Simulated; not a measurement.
Input and output of a self-consistent single point for ZnCu2GeS4 (I-42m, 8 atoms in the cell) (unnamed code).

Level of theory: PBEsol-D3BJ, default PAW files made with PBE (plane waves; the unnamed code).

```
CELL_PARAMETERS angstrom
     -2.62834     2.62834     5.16280
      2.62834    -2.62834     5.16280
      2.62834     2.62834    -5.16280
ATOMIC_POSITIONS crystal
  Cu 0.25000 0.75000 0.50000
  Cu 0.75000 0.25000 0.50000
  Zn 0.00000 0.00000 0.00000
  S  0.37700 0.88700 0.00000
  S  0.11300 0.11300 0.49000
  S  0.62300 0.62300 0.51000
  S  0.88700 0.37700 0.00000
  Ge 0.50000 0.50000 0.00000
```

Reference input (self-consistent single point, DFT, PBEsol, plane waves, default PAW files made with PBE): basis.ecutwfc = 30.9 Ry; kpoints.mp_grid.grid = 5 5 5; hamiltonian.xc = pbesol; hamiltonian.pseudopotentials = {kind: paw} (the program's default PAW files); scf.occupations.method = fermi_dirac; scf.occupations.width = 0.0073 Ry. This run's input differs from it in these lines:

```diff
@@ -21,2 +21,3 @@
   xc: pbesol
+  dispersion: d3bj
   pseudopotentials: { kind: paw }
```

Log, with long lists cut:

```
SCF iter   1: F=—  HF=-24257.606889 eV  |F-HF|=—  |Δ(HF+E_count)|=         —  Δρ=9.34e-3  dr2=8.94e-2  ethr=1.77e-3  ⟨swp⟩=7.2  Hψ=3758  notcnv=0  defer=5
all-band conjugate gradients solve this SCF's bands
preconditioner: auto → Resta (q_TF=auto, 2.517 Å⁻¹)
SCF iter   2: F=—  HF=-24257.604816 eV  |F-HF|=—  |Δ(HF+E_count)|=   2.07e-3  Δρ=8.96e-3  dr2=8.38e-2  ethr=1.02e-4  ⟨swp⟩=2.2  Hψ=2013  notcnv=0  defer=35
   [... lines left out ...]
SCF iter   6: F=—  HF=-24257.586320 eV  |F-HF|=—  |Δ(HF+E_count)|=   4.50e-5  Δρ=1.15e-4  dr2=2.72e-5  ethr=2.65e-7  ⟨swp⟩=2.7  Hψ=1664  notcnv=0  defer=11
SCF iter   7: F=—  HF=-24257.586357 eV  |F-HF|=—  |Δ(HF+E_count)|=   3.79e-5  Δρ=6.44e-5  dr2=5.85e-6  ethr=3.10e-8  ⟨swp⟩=2.0  Hψ=1407  notcnv=0  defer=11
SCF iter   8: F=—  HF=-24257.586359 eV  |F-HF|=—  |Δ(HF+E_count)|=   1.95e-6  Δρ=2.17e-5  dr2=7.32e-7  ethr=6.65e-9  ⟨swp⟩=2.0  Hψ=1564  notcnv=0  defer=11
SCF iter   9: F=-24257.586360 eV  HF=-24257.586360 eV  |F-HF|=1.81e-8  |Δ(HF+E_count)|=   6.75e-7  Δρ=6.64e-6  dr2=4.31e-8  ethr=1.14e-10  ⟨swp⟩=7.7  Hψ=4047  notcnv=0
SCF 1 converged in 9 iterations: F = -24257.586360 eV  dr2 = 4.31e-8
Free energy (F): -24257.586360 eV
Internal energy: -24257.571870 eV  (E = F + TS)
E sigma→0 (E₀):  -24257.579115 eV
Entropy (-TS):   -0.014490 eV (-1.811 meV/atom)
Fermi energy:    8.947470 eV
--- Forces (eV/Å), atoms counted from 1 ---
  atom   1  Cu    -0.00000000    -0.00000000     0.00000000
  atom   2  Cu    -0.00000000     0.00000000     0.00000000
  atom   3  Zn    -0.00000000     0.00000000     0.00000000
  atom   4  S     -0.59787613     0.59787613    -0.32391522
  atom   5  S      0.59787613     0.59787613     0.32391522
  atom   6  S     -0.59787613    -0.59787613     0.32391522
  atom   7  S      0.59787613    -0.59787613    -0.32391522
  atom   8  Ge    -0.00000000     0.00000000     0.00000000
--- Stress (GPa, compression-positive) ---
       -1.290988       0.000000       0.000000
       -0.000000      -1.290988       0.000000
        0.000000       0.000000      -0.351442
  P = ⅓ Tr σ = -0.9778 GPa (-9.778 kbar)
  The stress holds the Pulay correction. Without it, at fixed plane waves, as pw.x and ABINIT print it: P = -1.0281 GPa
```

The run converged in 9 iterations. Against the reference run the pressure goes from 1.69 to -0.98 GPa and the largest force moves little (0.904 to 0.905 eV/Å).

The starting cell was generated: these elements placed on a structure prototype, without a prior relaxation; it need not be a known phase or ordering of this composition. Spin polarisation is off. The unnamed code's pressure includes its estimate of the finite-basis (Pulay) stress. A gap is left out here, as mesh or smearing make it unsure.

Keys are those of the unnamed code.
